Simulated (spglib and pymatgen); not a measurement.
## CsTlF4 in Pbcm

Space group Pbcm (No. 57); a = 6.5644 Å, b = 8.4582 Å, c = 8.5416 Å, α = β = γ = 90.00°

| atom | site | symmetry | x | y | z |
|---|---|---|---|---|---|
| Cs | 4d | ..m | 0.5166 | 0.3022 | 0.2500 |
| Tl | 4a | -1 | 0.0000 | 0.0000 | 0.0000 |
| F | 8e | 1 | 0.2945 | 0.0676 | 0.0563 |
| F | 4d | ..m | 0.0975 | 0.4798 | 0.2500 |
| F | 4c | 2.. | 0.1179 | 0.7500 | 0.0000 |

Problem. List all atoms of the conventional cell.

Solution. 24 atoms, in fractional coordinates:

| atom | x | y | z |
|---|---|---|---|
| Cs | 0.4834 | 0.6978 | 0.7500 |
| Cs | 0.4834 | 0.8022 | 0.2500 |
| Cs | 0.5166 | 0.1978 | 0.7500 |
| Cs | 0.5166 | 0.3022 | 0.2500 |
| Tl | 0.0000 | 0.0000 | 0.0000 |
| Tl | 0.0000 | 0.0000 | 0.5000 |
| Tl | 0.0000 | 0.5000 | 0.0000 |
| Tl | 0.0000 | 0.5000 | 0.5000 |
| F | 0.2945 | 0.0676 | 0.0563 |
| F | 0.2945 | 0.0676 | 0.4437 |
| F | 0.2945 | 0.4324 | 0.5563 |
| F | 0.2945 | 0.4324 | 0.9437 |
| F | 0.7055 | 0.5676 | 0.0563 |
| F | 0.7055 | 0.5676 | 0.4437 |
| F | 0.7055 | 0.9324 | 0.5563 |
| F | 0.7055 | 0.9324 | 0.9437 |
| F | 0.0975 | 0.0202 | 0.7500 |
| F | 0.0975 | 0.4798 | 0.2500 |
| F | 0.9025 | 0.5202 | 0.7500 |
| F | 0.9025 | 0.9798 | 0.2500 |
| F | 0.1179 | 0.7500 | 0.0000 |
| F | 0.1179 | 0.7500 | 0.5000 |
| F | 0.8821 | 0.2500 | 0.0000 |
| F | 0.8821 | 0.2500 | 0.5000 |

Coordinates from mp-1541564 of the Materials Project (computed, not measured). (spglib and pymatgen; tolerance 0.01 Å.)
